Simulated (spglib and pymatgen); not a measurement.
Ba₂SrIrO₆: a form to analyse

```cif
data_Ba8Ir4O24Sr4
_chemical_formula_sum 'Ba8 Sr4 Ir4 O24'
_space_group_name_H-M_alt 'Fm-3m'
_space_group_IT_number 225
_space_group_name_Hall '-F 4 2 3'
_cell_length_a 8.67342
_cell_length_b 8.67342
_cell_length_c 8.67342
_cell_angle_alpha 90.000
_cell_angle_beta 90.000
_cell_angle_gamma 90.000
loop_
_atom_site_label
_atom_site_type_symbol
_atom_site_symmetry_multiplicity
_atom_site_Wyckoff_symbol
_atom_site_fract_x
_atom_site_fract_y
_atom_site_fract_z
_atom_site_occupancy
Ba1 Ba 8 c 0.25000 0.25000 0.25000 1
Sr1 Sr 4 a 0.00000 0.00000 0.00000 1
Ir1 Ir 4 b 0.50000 0.50000 0.50000 1
O1 O 24 e 0.00000 0.00000 0.27523 1
```

Task: Which lines does a powder of this crystal give with neutron radiation (λ = 1.5401 Å)?

Result: Simulated powder pattern, neutron, λ = 1.5401 Å (kinematic, ideal powder, no thermal factors, coherent scattering alone; the 30 strongest lines at most, above 1 %, up to 2θ = 90°):

| 2θ (°) | d (Å) | I/Imax (%) | hkl |
|---|---|---|---|
| 17.69 | 5.008 | 15 | (111) |
| 20.46 | 4.337 | 40 | (200) |
| 29.09 | 3.067 | 32 | (220) |
| 35.82 | 2.504 | 31 | (222) |
| 41.60 | 2.168 | 100 | (400) |
| 45.54 | 1.990 | 2.5 | (331) |
| 46.79 | 1.939 | 27 | (420) |
| 51.56 | 1.770 | 17 | (422) |
| 54.95 | 1.669 | 20 | (511)+(333) |
| 60.30 | 1.533 | 100 | (440) |
| 63.37 | 1.466 | 7.7 | (531) |
| 64.38 | 1.446 | 20 | (442)+(600) |
| 68.32 | 1.371 | 23 | (620) |
| 72.16 | 1.308 | 21 | (622) |
| 75.92 | 1.252 | 45 | (444) |
| 78.70 | 1.215 | 20 | (551)+(711) |
| 79.62 | 1.203 | 19 | (640) |
| 83.27 | 1.159 | 29 | (642) |
| 85.99 | 1.129 | 16 | (553)+(731) |

The structure is the DFT-relaxed one (GGA, GGA+U or r2SCAN) of Materials Project entry mp-9115. By spglib and pymatgen, symprec 0.01 Å.
